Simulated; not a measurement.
# 3-layer 2H-HfCl2 (2H stacking) in a perpendicular field

What dipole does a perpendicular field induce in the 3-layer 2H-HfCl2 (2H stacking), and does the gap follow? A positive field points along +c.

Calculated with an electronic-structure code; plane-wave DFT, LDA, built-in PAW, in the first sound run; inputs show where later runs differ.

**1. The starting structure**

The cell holds 9 atoms: 6 Cl and 3 Hf. Cell: a = 3.561 Å, b = 3.561 Å, c = 64.425 Å, α = 90.0°, β = 90.0°, γ = 120.0°. Regions: layer 1: 2H-HfCl2, 3 atoms (2 Cl and 1 Hf); layer 2: 2H-HfCl2, 3 atoms (2 Cl and 1 Hf); layer 3: 2H-HfCl2, 3 atoms (2 Cl and 1 Hf). Vacuum lies along c.

**2. Relaxation**

The starting cell is a guess, so the in-plane lattice and the atoms are relaxed first, with the slab cut off from its images along the normal.

The input, input.yaml:

```yaml
crystal:
  lattice:
    - [3.5607, 0.0, 0.0]
    - [-1.78035, 3.0836566553, 0.0]
    - [0.0, 0.0, 64.4253603794]
  atoms:
    - { symbol: Cl, position: [0.3333333333, 0.6666666667, 0.3701958337] }
    - { symbol: Hf, position: [0.0, 0.0, 0.3974246567] }
    - { symbol: Cl, position: [0.3333333333, 0.6666666667, 0.4246534796] }
    - { symbol: Cl, position: [0.0, 0.0, 0.4727711771] }
    - { symbol: Hf, position: [0.3333333333, 0.6666666667, 0.5] }
    - { symbol: Cl, position: [0.0, 0.0, 0.5272288229] }
    - { symbol: Cl, position: [0.3333333333, 0.6666666667, 0.5753465204] }
    - { symbol: Hf, position: [0.0, 0.0, 0.6025753433] }
    - { symbol: Cl, position: [0.3333333333, 0.6666666667, 0.6298041663] }
  periodic: [true, true, false]
kpoints:
  mp_grid: { grid: [12, 12, 1] }
hamiltonian:
  xc: lda
scf:
  occupations: { method: fermi_dirac, width: 0.05 }
  convergence: { dr2_threshold: 1.0e-09 }
relax:
  f_tol: 0.004
  max_steps: 90
  cell: {}
output:
  write_potential: true
  write_density: true
  volumetric_format: npy
```

Run with:

```
$ dft run input.yaml --threads 4 --pin off --max-ram 12288MiB --backend cpu --events-out ev --progress --plain --runs-dir out
```

Numbers of over 12 decimals in the logs are rounded to 6 here.

The log of the run:

```text
Warning: relax.cell: scf.convergence.dr2_threshold = 1e-9 eV is looser than the 1.26007202217e-10 eV advised for a relaxation that steers and ends on the stress (1e-10 eV for each atom of the cell: 9, times the square of relax.cell.stress_2d_tol = 0.05 N/m over 26.7 Å (the atoms' height at the walk's start and 5 Å past either face), 1.871e-2 GPa, over a crystal's default 0.05). What an SCF threshold leaves in a stress goes as its square root, and in the free energy as the threshold itself, and one threshold admits the most on a small cell: [figures from the program's tests cut] Set scf.convergence.dr2_threshold to 1.26007202217e-10 eV or tighter. [rest of the remark cut]
Engine: dft, x86_64-unknown-linux-gnu
Pseudopotentials: kind: paw
Pseudopotential: Cl, paw, valence charge 7, recommended cutoff 420 eV (normal), Cl.paw
Pseudopotential: Hf, paw, valence charge 26, recommended cutoff 420 eV (normal), Hf.paw
Functional definition: SPW92
  exchange = slater_x
  correlation = pw_c
Crystal: 9 atoms, lattice volume = 707.389 Å³
Basis set: ecut = 420 eV, 13649 PW (Γ)
Bands: 72, of which v1, the nominal top of the filled ones, is band 60 counted from 1 (59 counted from 0)
Symmetry: 12 space group operations
Space group: P-6m2 (ITA 187), of the structure as read, at distance tolerance 8.9e-5 Å
k-points: 19 of 144 (time reversal used)
Non-local potential: Cl, projectors of the file, l = 0: 2, l = 1: 2, l = 2: 2
Non-local potential: Hf, projectors of the file, l = 0: 3, l = 1: 2, l = 2: 2, l = 3: 3
PAW form: soft (Blöchl's): semilocal exchange-correlation on the pseudo side does not see the compensation charge
PAW frozen core: Cl, regenerated for the run's functional, and the local potential with it (the file was generated under x = pbe(κ = 0.804, μ = 0.219515), c = pbe(β = 0.066725))
PAW frozen core: Hf, regenerated for the run's functional, and the local potential with it (the file was generated under x = pbe(κ = 0.804, μ = 0.219515), c = pbe(β = 0.066725))
PAW one-centre angular grid: Cl, 110 points (default); XC on 64 Gauss nodes
PAW one-centre angular grid: Hf, 590 points (default); XC on 64 Gauss nodes
Initial density: superposition of atomic densities (neutral atoms: chi_scale 0, normalization atom), corrected by the library's trained network
Initial wavefunctions: pseudopotential atomic-orbital guess
Functional: x = slater, c = lda
SCF iter   1: F=—  HF=-52707.604850 eV  |F-HF|=—  |Δ(HF+E_count)|=         —  Δρ=4.80e-3  dr2=2.91e-1  ethr=1.77e-3  ⟨swp⟩=12.5  Hψ=7671  notcnv=0
preconditioner: auto → Resta (q_TF=auto, 2.030 Å⁻¹)  ε∞=2.2  [insulator: Δε(μ)=0.910 eV  Ē_g=12.267 eV  σ=0.050 eV  W_gap=1.00  n_scr=40 (ndim 8)  ℏωp=13.7 eV  f_vac=0.696  D(μ)=0.00/eV (n_scr^D=0)  ε∞_Penn≈2.2  vacuum switching on, ρ_ref=1.1e-2 e/Å³]
SCF iter   2: F=—  HF=-52707.545728 eV  |F-HF|=—  |Δ(HF+E_count)|=   5.91e-2  Δρ=2.10e-3  dr2=3.60e-2  ethr=2.42e-4  ⟨swp⟩=4.0  Hψ=3205  notcnv=0  defer=65
SCF iter   3: F=—  HF=-52707.538644 eV  |F-HF|=—  |Δ(HF+E_count)|=   7.08e-3  Δρ=1.08e-3  dr2=6.87e-3  ethr=3.00e-5  ⟨swp⟩=3.5  Hψ=3054  notcnv=0  defer=65
SCF iter   4: F=—  HF=-52707.538129 eV  |F-HF|=—  |Δ(HF+E_count)|=   5.15e-4  Δρ=4.08e-4  dr2=1.37e-3  ethr=5.73e-6  ⟨swp⟩=2.4  Hψ=2428  notcnv=0  defer=65
SCF iter   5: F=—  HF=-52707.537793 eV  |F-HF|=—  |Δ(HF+E_count)|=   3.36e-4  Δρ=9.15e-5  dr2=8.90e-5  ethr=1.14e-6  ⟨swp⟩=3.3  Hψ=2901  notcnv=0  defer=65
SCF iter   6: F=—  HF=-52707.537803 eV  |F-HF|=—  |Δ(HF+E_count)|=   9.35e-6  Δρ=4.04e-5  dr2=2.32e-5  ethr=7.42e-8  ⟨swp⟩=3.3  Hψ=2850  notcnv=0  defer=65
SCF iter   7: F=—  HF=-52707.537795 eV  |F-HF|=—  |Δ(HF+E_count)|=   7.22e-6  Δρ=1.52e-5  dr2=1.43e-6  ethr=1.93e-8  ⟨swp⟩=3.1  Hψ=2767  notcnv=0  defer=65
SCF iter   8: F=—  HF=-52707.538123 eV  |F-HF|=—  |Δ(HF+E_count)|=   3.28e-4  Δρ=3.58e-6  dr2=8.16e-8  ethr=1.19e-9  ⟨swp⟩=3.1  Hψ=2899  notcnv=0  defer=65
SCF iter   9: F=—  HF=-52707.538123 eV  |F-HF|=—  |Δ(HF+E_count)|=   4.80e-8  Δρ=8.30e-7  dr2=3.87e-9  ethr=6.80e-11  ⟨swp⟩=3.1  Hψ=3124  notcnv=0  defer=65
SCF iter  10: F=-52707.538123 eV  HF=-52707.538123 eV  |F-HF|=4.80e-10  |Δ(HF+E_count)|=   3.73e-9  Δρ=2.33e-7  dr2=5.38e-10  ethr=1.00e-12  ⟨swp⟩=11.9  Hψ=11278  notcnv=0
SCF 1 converged in 10 iterations: F = -52707.538123 eV  dr2 = 5.38e-10
  greatest PAW one-centre occupation: 0.998 electrons in one spin orbital (limit 2), on the Hf atom at site 7 (counted from 0), in its partial waves of l = 3
relax step   1: F+E_penalty+E_count = -52707.53812327 eV  Δ(F+E_penalty+E_count) = +0.000e0 eV  max|allowed force component| = 1.323e0 eV/Å  Δτ_max = 0.0000 Å  P = -29.844 N/m  Ω = 707.389 Å³  fix = [c, alpha, beta]  reactions: c -0.000 N/m  (10 SCF iters, accepted)
Crystal: 9 atoms, lattice volume = 640.162 Å³
Basis set: ecut = 420 eV, 12587 PW (Γ)
Initial density: handed on by an earlier stage of this run
Initial wavefunctions: those handed on with the density
iter 1 solved again at ethr=1.19e-3 eV; its pass at ethr=3.10e-3 eV (dr2=1.43e0 eV) is discarded
SCF iter   1: F=—  HF=-52709.783208 eV  |F-HF|=—  |Δ(HF+E_count)|=         —  Δρ=7.98e-3  dr2=1.43e0  ethr=1.19e-3  ⟨swp⟩=2.1  Hψ=8933  notcnv=0
preconditioner: auto → Resta (q_TF=auto, 2.064 Å⁻¹)  ε∞=2.3  [insulator: Δε(μ)=1.278 eV  Ē_g=12.847 eV  σ=0.050 eV  W_gap=1.00  n_scr=42 (ndim 8)  ℏωp=14.4 eV  f_vac=0.698  D(μ)=0.00/eV (n_scr^D=0)  ε∞_Penn≈2.3  vacuum switching on, ρ_ref=1.2e-2 e/Å³]
SCF iter   2: F=—  HF=-52709.462720 eV  |F-HF|=—  |Δ(HF+E_count)|=   3.20e-1  Δρ=2.89e-3  dr2=5.96e-2  ethr=1.19e-3  ⟨swp⟩=4.3  Hψ=2666  notcnv=0
SCF iter   3: F=—  HF=-52709.442616 eV  |F-HF|=—  |Δ(HF+E_count)|=   2.01e-2  Δρ=1.25e-3  dr2=8.73e-3  ethr=4.96e-5  ⟨swp⟩=3.4  Hψ=3483  notcnv=0  defer=69
SCF iter   4: F=—  HF=-52709.440585 eV  |F-HF|=—  |Δ(HF+E_count)|=   2.03e-3  Δρ=3.50e-4  dr2=6.94e-4  ethr=7.28e-6  ⟨swp⟩=3.0  Hψ=2657  notcnv=0  defer=69
SCF iter   5: F=—  HF=-52709.440457 eV  |F-HF|=—  |Δ(HF+E_count)|=   1.27e-4  Δρ=1.20e-4  dr2=8.78e-5  ethr=5.79e-7  ⟨swp⟩=3.1  Hψ=2954  notcnv=0  defer=69
SCF iter   6: F=—  HF=-52709.440453 eV  |F-HF|=—  |Δ(HF+E_count)|=   4.03e-6  Δρ=3.90e-5  dr2=2.92e-5  ethr=7.32e-8  ⟨swp⟩=3.1  Hψ=3105  notcnv=0  defer=69
SCF iter   7: F=—  HF=-52709.440449 eV  |F-HF|=—  |Δ(HF+E_count)|=   4.03e-6  Δρ=1.38e-5  dr2=2.44e-6  ethr=2.43e-8  ⟨swp⟩=3.1  Hψ=2183  notcnv=0  defer=69
SCF iter   8: F=—  HF=-52709.440781 eV  |F-HF|=—  |Δ(HF+E_count)|=   3.31e-4  Δρ=4.97e-6  dr2=1.05e-7  ethr=2.03e-9  ⟨swp⟩=3.1  Hψ=2985  notcnv=0  defer=69
[...]
relax step   4: F+E_penalty+E_count = -52709.75056872 eV  Δ(F+E_penalty+E_count) = -6.547e-2 eV  max|allowed force component| = 2.704e-2 eV/Å  Δτ_max = 0.1481 Å  P = -0.825 N/m  Ω = 598.054 Å³  energy of the carried Pulay correction = +2.363e-3 eV  fix = [c, alpha, beta]  reactions: c -0.000 N/m  (11 SCF iters, accepted)
[...]
relax step   5: F+E_penalty+E_count = -52709.75332600 eV  Δ(F+E_penalty+E_count) = -2.757e-3 eV  max|allowed force component| = 1.210e-2 eV/Å  Δτ_max = 0.0481 Å  P = -0.126 N/m  Ω = 596.330 Å³  energy of the carried Pulay correction = +2.403e-3 eV  fix = [c, alpha, beta]  reactions: c -0.000 N/m  (9 SCF iters, accepted)
[...]
relax step   6: F+E_penalty+E_count = -52709.75392044 eV  Δ(F+E_penalty+E_count) = -5.944e-4 eV  max|allowed force component| = 2.744e-3 eV/Å  Δτ_max = 0.0284 Å  P = +0.011 N/m  Ω = 596.263 Å³  energy of the carried Pulay correction = +2.405e-3 eV  fix = [c, alpha, beta]  reactions: c +0.000 N/m  (9 SCF iters, accepted)
[...]
relax step   7: F+E_penalty+E_count = -52709.75403832 eV  Δ(F+E_penalty+E_count) = -1.179e-4 eV  max|allowed force component| = 3.534e-3 eV/Å  Δτ_max = 0.0250 Å  P = -0.011 N/m  Ω = 596.468 Å³  energy of the carried Pulay correction = +2.400e-3 eV  fix = [c, alpha, beta]  reactions: c -0.000 N/m  (9 SCF iters, accepted)
[...]
relax step   8: F+E_penalty+E_count = -52709.75404844 eV  Δ(F+E_penalty+E_count) = -1.011e-5 eV  max|allowed force component| = 9.252e-4 eV/Å  Δτ_max = 0.0051 Å  P = +0.006 N/m  Ω = 596.464 Å³  energy of the carried Pulay correction = +2.400e-3 eV  fix = [c, alpha, beta]  reactions: c +0.000 N/m  (7 SCF iters, accepted)
Initial wavefunctions: pseudopotential atomic-orbital guess (no wavefunctions were taken with the density)
iter 1 solved again at ethr=1.40e-7 eV; its pass at ethr=3.10e-3 eV (dr2=1.68e-4 eV) is discarded
SCF iter   1: F=—  HF=-52709.751515 eV  |F-HF|=—  |Δ(HF+E_count)|=         —  Δρ=7.57e-5  dr2=3.31e-6  ethr=1.40e-7  ⟨swp⟩=7.2  Hψ=15110  notcnv=0
preconditioner: auto → Resta (q_TF=auto, 2.088 Å⁻¹)  ε∞=2.3  [insulator: Δε(μ)=0.823 eV  Ē_g=12.913 eV  σ=0.050 eV  W_gap=1.00  n_scr=42 (ndim 8)  ℏωp=14.9 eV  f_vac=0.701  D(μ)=0.00/eV (n_scr^D=0)  ε∞_Penn≈2.3  vacuum switching on, ρ_ref=1.2e-2 e/Å³]
SCF iter   2: F=—  HF=-52709.751526 eV  |F-HF|=—  |Δ(HF+E_count)|=   1.11e-5  Δρ=4.52e-5  dr2=3.89e-6  ethr=2.76e-9  ⟨swp⟩=3.9  Hψ=3827  notcnv=0
SCF iter   3: F=—  HF=-52709.751525 eV  |F-HF|=—  |Δ(HF+E_count)|=   1.01e-6  Δρ=2.39e-5  dr2=5.24e-7  ethr=2.76e-9  ⟨swp⟩=2.8  Hψ=2827  notcnv=0
SCF iter   4: F=—  HF=-52709.751525 eV  |F-HF|=—  |Δ(HF+E_count)|=   8.84e-9  Δρ=8.87e-6  dr2=1.68e-7  ethr=4.37e-10  ⟨swp⟩=3.6  Hψ=3408  notcnv=0
SCF iter   5: F=—  HF=-52709.751525 eV  |F-HF|=—  |Δ(HF+E_count)|=   1.53e-8  Δρ=2.21e-6  dr2=4.55e-9  ethr=1.40e-10  ⟨swp⟩=2.8  Hψ=2705  notcnv=0
SCF iter   6: F=-52709.751525 eV  HF=-52709.751525 eV  |F-HF|=2.40e-10  |Δ(HF+E_count)|=   3.26e-9  Δρ=4.21e-7  dr2=2.34e-10  ethr=1.00e-12  ⟨swp⟩=17.6  Hψ=13757  notcnv=0
SCF 9 converged in 6 iterations: F = -52709.751525 eV  dr2 = 2.34e-10
  greatest PAW one-centre occupation: 0.998 electrons in one spin orbital (limit 2), on the Hf atom at site 1 (counted from 0), in its partial waves of l = 3
relax step   9: F+E_penalty+E_count = -52709.75152536 eV  Δ(F+E_penalty+E_count) = +2.523e-3 eV  max|allowed force component| = 1.138e-3 eV/Å  Δτ_max = 0.0000 Å  P = +0.008 N/m  Ω = 596.464 Å³  fix = [c, alpha, beta]  reactions: c +0.000 N/m  stress off target by 8.25e-3 N/m on what of the cell is left free  SCF on the basis re-selected at this cell (its energy is not comparable with the rows above)  (6 SCF iters)
basis re-selected at this cell: Δ(F+E_penalty+E_count) = +2.523e-3 eV, ΔP = +0.002 N/m vs the last step (what re-selecting the basis moved, of the pressure what is left beyond the Pulay correction that the steps carried, after the strain that the cell walked since its last selection, with what the two solves' SCF thresholds leave and, on support functions, any second-order correction that the steps lacked; it is no m [...]
WARN: The output density's exchange-correlation potential varies sharply where the density is thin. Do not read a vacuum level from v_tot or v_xc, or from such a field of the output density. On a cell that repeats whose density bears no net charge and no dipole along the vacuum's axis use v_es (v_loc + v_h of the components); under efield.dipole_correction with no amplitude use v_es + v_field, which holds any externa [...]
SCF converged after 6 iterations
Free energy (F): -52709.751525 eV
Harris-Foulkes:  -52709.751525 eV  (|F-HF|=2.40e-10)
Internal energy: -52709.751499 eV  (E = F + TS)
E sigma→0 (E₀):  -52709.751512 eV
Entropy (-TS):   -0.000026 eV (-0.003 meV/atom)
Fermi energy:    -3.415394 eV
--- Per-component energies (eV) ---
  E_band       = -2370.888620
  E_kinetic    = 2252.726871
  E_local      = -1430122.186444  (includes V_loc(G=0)·N_el)
  E_nonlocal   = -3517.399697
  E_hartree    = 713143.605044
  E_xc         = -1532.357614
  E_vxc        = -1534.556162  (∫ρ·V_xc dr)
  E_paw        = -23805.634929  (= ΣΔE_a)
  E_vpaw       = 4263.311770  (= ΣTr[D̂ρ^β])
  E_aug_tail   = 0.000585  (compensation charges beyond the density's cutoff)
  E_ewald      = 690862.980007
  E_core_change = 8.514678  (= ΣΔE_core)
  E_smearing   = -0.000026  (= −TS)
  E_closure    = -0.000000  (closes the sum)
  Σ components = -52709.751525   (vs F -52709.751525, Δ=0.00e0)
--- Forces (eV/Å), atoms counted from 1 ---
  atom   1  Cl     0.00000000    -0.00000000    -0.00082793
  atom   2  Hf     0.00000000     0.00000000    -0.00005694
  atom   3  Cl     0.00000000    -0.00000000     0.00101921
  atom   4  Cl     0.00000000     0.00000000    -0.00113803
  atom   5  Hf     0.00000000    -0.00000000    -0.00000000
  atom   6  Cl     0.00000000     0.00000000     0.00113803
  atom   7  Cl     0.00000000    -0.00000000    -0.00101921
  atom   8  Hf    -0.00000000     0.00000000     0.00005694
  atom   9  Cl     0.00000000    -0.00000000     0.00082793
  max |Σ_I F_I| component: 3.47e-17 eV/Å
--- 2D stress c σ (N/m, compression-positive) ---
        0.008248       0.000000       0.000000
        0.000000       0.008248       0.000000
        0.000000       0.000000       0.000000
  P = ½ c Tr σ = 0.0082 N/m
--- Band table (eV; the first three rows and the last of 19) ---
  k-point 0: bands = [... 56 lower, -8.2529, -4.8882, -4.6420, -4.3980, -2.4480, -2.4480, -2.4084, -2.4084, ... 8 higher]
  k-point 1: bands = [... 56 lower, -8.3507, -4.8256, -4.6328, -4.4493, -2.5769, -2.5619, -2.5341, -2.3503, ... 8 higher]
  k-point 2: bands = [... 56 lower, -8.5374, -4.7492, -4.6941, -4.6552, -2.8599, -2.7162, -2.5215, -2.0281, ... 8 higher]
  k-point 18: bands = [... 56 lower, -9.4479, -3.8702, -3.8291, -3.7866, -1.7754, -1.4297, -1.1462, -1.1453, ... 8 higher]
  the weakly bound empty levels are not read free of the cell's end (no_gap_told)
--- Relaxed structure (8 steps of the walk, 8 accepted, 1 SCFs on fresh bases) ---
  F+E_penalty+E_count = -52709.75152536 eV   max|allowed force component| = 1.138e-3 eV/Å   (the final SCF, on the basis selected at the relaxed cell)
  cell:  # Å, volume = 596.4643 Å³
    - [3.269629, 0.0, 0.0]
    - [-1.634814, 2.831582, 0.0]
    - [0.0, 0.0, 64.4253603794]
  atoms:
    - { symbol: Cl, position: [0.333333, 0.666667, 0.375121] }
    - { symbol: Hf, position: [0, -2.170189040133851e-17, 0.401300] }
    - { symbol: Cl, position: [0.333333, 0.666667, 0.427490] }
    - { symbol: Cl, position: [0, -2.170189040133849e-17, 0.473812] }
    - { symbol: Hf, position: [0.333333, 0.666667, 0.500000] }
    - { symbol: Cl, position: [0, -2.1701890401338485e-17, 0.526188] }
    - { symbol: Cl, position: [0.333333, 0.666667, 0.572510] }
    - { symbol: Hf, position: [0, -2.170189040133851e-17, 0.598700] }
    - { symbol: Cl, position: [0.333333, 0.666667, 0.624879] }
```

The job ended after 2.7 min (4 threads of Intel Xeon Platinum 8488C (Sapphire Rapids), shared host; peak memory 1.7 GiB; 11 min of CPU time).

The steps of the relaxation:

```
step  energy less that of the first step (eV)  largest force component (eV/Å)  volume (Å³)
   1                                   0.0000                          1.3234       707.39
   2                                  -1.9027                          0.3484       640.16
   3                                  -2.1470                          0.1507       577.06
   4                                  -2.2124                          0.0270       598.05
   5                                  -2.2152                          0.0121       596.33
   6                                  -2.2158                          0.0027       596.26
   7                                  -2.2159                          0.0035       596.47
   8                                  -2.2159                          0.0009       596.46
  9*                                  -2.2134                          0.0011       596.46
```

Relaxation steps marked * repeat the geometry before them on a plane-wave basis chosen anew for their cell, so energy and pressure can jump there.

Forces are held to the 12 operations that the run works with; a distortion that breaks them can't arise in this run.

```
cell as run  before  after  change
      a (Å)   3.561  3.270  -8.2 %
      b (Å)   3.561  3.270  -8.2 %
```

The atoms that moved most (Å, along periodic axes as changes of fractional coordinates times the final cell, across vacuum about the mean position):

```
atom     dx     dy      dz  length
 Cl1  0.000  0.000   0.317   0.317
 Cl9  0.000  0.000  -0.317   0.317
 Hf2  0.000  0.000   0.250   0.250
 Hf8  0.000  0.000  -0.250   0.250
 Cl3  0.000  0.000   0.183   0.183
 Cl7  0.000  0.000  -0.183   0.183
 Cl4  0.000  0.000   0.067   0.067
 Cl6  0.000  0.000  -0.067   0.067
```

Final coordinates:

```cif
data_structure
_symmetry_space_group_name_H-M 'P 1'
_symmetry_Int_Tables_number 1
_cell_length_a 3.2696
_cell_length_b 3.2696
_cell_length_c 64.4254
_cell_angle_alpha 90.000
_cell_angle_beta 90.000
_cell_angle_gamma 120.000
_cell_volume 596.46
loop_
_atom_site_label
_atom_site_type_symbol
_atom_site_fract_x
_atom_site_fract_y
_atom_site_fract_z
_atom_site_occupancy
Cl1 Cl 0.33333 0.66667 0.37512 1
Hf2 Hf 0.00000 0.00000 0.40130 1
Cl3 Cl 0.33333 0.66667 0.42749 1
Cl4 Cl 0.00000 0.00000 0.47381 1
Hf5 Hf 0.33333 0.66667 0.50000 1
Cl6 Cl 0.00000 0.00000 0.52619 1
Cl7 Cl 0.33333 0.66667 0.57251 1
Hf8 Hf 0.00000 0.00000 0.59870 1
Cl9 Cl 0.33333 0.66667 0.62488 1
```

The lattice constant a goes from 3.561 to 3.270 Å.

(Part 1 of 4 ends here.)

[Logs are printed without paths, hosts, clocks, repeated set-up lines and the standing remarks that a program may print on its own settings, such as how far it seeks lower states.]

[Hosts, paths, dates, database ids (printed as entryN), source tags and the programs' standing remarks are cut or masked in the printed files.]

[Maps of the electrostatic potential energy from the program leave out the sawtooth potential of an applied field or a dipole correction, so their vacuum need not be flat; planar profiles and work functions include it.]
